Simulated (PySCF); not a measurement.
Gas-phase reaction: 2 HOBr ⇌ Br2 + H2O2

Energies from PySCF, thermal terms from the rigid-rotor harmonic-oscillator model, ideal gas at 1 bar. S°(298 K) at PBE0/def2-TZVP differs from the NASA 1993 table for H2O2 (-8 J/mol/K); whether the harmonic model or the table's entry is off was not settled. † marks an energy on the PBE0/def2-TZVP geometry and frequencies. MP2 and CCSD(T) freeze the core. All species are closed-shell singlets. B3LYP is the form with VWN-RPA correlation. Br: all electrons, no relativistic terms. No R ln 2 is added for the mirror-image form of H2O2. MP2 isn't extrapolated to the basis-set limit; its ΔH°(298 K) is 5.3 kJ in def2-SVP and 33.1 kJ in def2-TZVPP. CCSD(T) isn't extrapolated to the basis-set limit; its ΔH°(298 K) is -1.4 kJ in def2-SVP and 26.0 kJ in def2-TZVPP. The harmonic model lacks anharmonicity and excited electronic states, which grow with temperature; levels with a mode under 35 cm⁻¹ are left out. Internal rotation in H2O2 is treated as a harmonic vibration of one conformer, which makes the entropy rough.

```tsv
level	ΔE electronic, kJ	ΔH°(298 K), kJ	ΔS°(298 K), J/K	ΔG°(2000 K), kJ
B3LYP/def2-TZVP†	15	20	-23	61
BLYP/def2-TZVP†	19	24	-23	65
CCSD(T)/def2-SVP†	-6	-1	-23	40
MP2/def2-SVP†	1	5	-23	47
MP2/def2-TZVPP†	29	33	-23	74
PBE/def2-TZVP†	15	19	-23	60
PBE0/def2-QZVP†	11	16	-23	57
r2SCAN/def2-TZVP†	14	19	-23	60
LDA/def2-TZVP†	15	19	-23	60
ωB97M-V/def2-TZVP†	15	19	-23	61
ωB97X-V/def2-TZVP†	14	18	-23	60
```
ΔH° is lowest at CCSD(T)/def2-SVP† and highest at MP2/def2-TZVPP†. No reference value is set beside these.
